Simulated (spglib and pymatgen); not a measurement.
Simulated powder pattern, Fe Kα, λ = 1.93735 Å (kinematic, ideal powder, no thermal factors, no anomalous dispersion; the 14 strongest lines at most, above 1 %, up to 2θ = 90°):

```json
[
 {"2θ (°)": "29.03", "I/Imax (%)": "100"},
 {"2θ (°)": "29.75", "I/Imax (%)": "100"},
 {"2θ (°)": "30.42", "I/Imax (%)": "100"},
 {"2θ (°)": "36.44", "I/Imax (%)": "15"},
 {"2θ (°)": "41.61", "I/Imax (%)": "25"},
 {"2θ (°)": "42.49", "I/Imax (%)": "21"},
 {"2θ (°)": "42.55", "I/Imax (%)": "52"},
 {"2θ (°)": "43.07", "I/Imax (%)": "54"},
 {"2θ (°)": "52.41", "I/Imax (%)": "18"},
 {"2θ (°)": "53.15", "I/Imax (%)": "19"},
 {"2θ (°)": "63.30", "I/Imax (%)": "17"},
 {"2θ (°)": "70.42", "I/Imax (%)": "16"},
 {"2θ (°)": "71.11", "I/Imax (%)": "17"},
 {"2θ (°)": "71.48", "I/Imax (%)": "18"}
]
```

Task: Which structure gives this pattern?
A. WO3, Pbcn (No. 60), a = 7.3661 Å, b = 7.7473 Å, c = 7.5758 Å, α = β = γ = 90.00°
B. WO3, P2₁/c (No. 14), a = 7.5485 Å, b = 7.3845 Å, c = 7.7317 Å, α = γ = 90.00°, β = 91.14°
C. WO3, Pmma (No. 51), a = 7.7203 Å, b = 3.8597 Å, c = 3.8668 Å, α = β = γ = 90.00°
D. WO3, Cmcm (No. 63), a = 5.4782 Å, b = 5.4815 Å, c = 7.6976 Å, α = β = γ = 90.00°

Result: B, WO3, P2₁/c (No. 14), a = 7.5485 Å, b = 7.3845 Å, c = 7.7317 Å, α = γ = 90.00°, β = 91.14°

Other candidates: WO3, DFT-relaxed, Materials Project mp-2383052; WO3, DFT-relaxed, Materials Project mp-715923; WO3, DFT-relaxed, Materials Project mp-1172828.

Coordinates from mp-825726 of the Materials Project (computed, not measured). By spglib and pymatgen, symprec 0.01 Å.
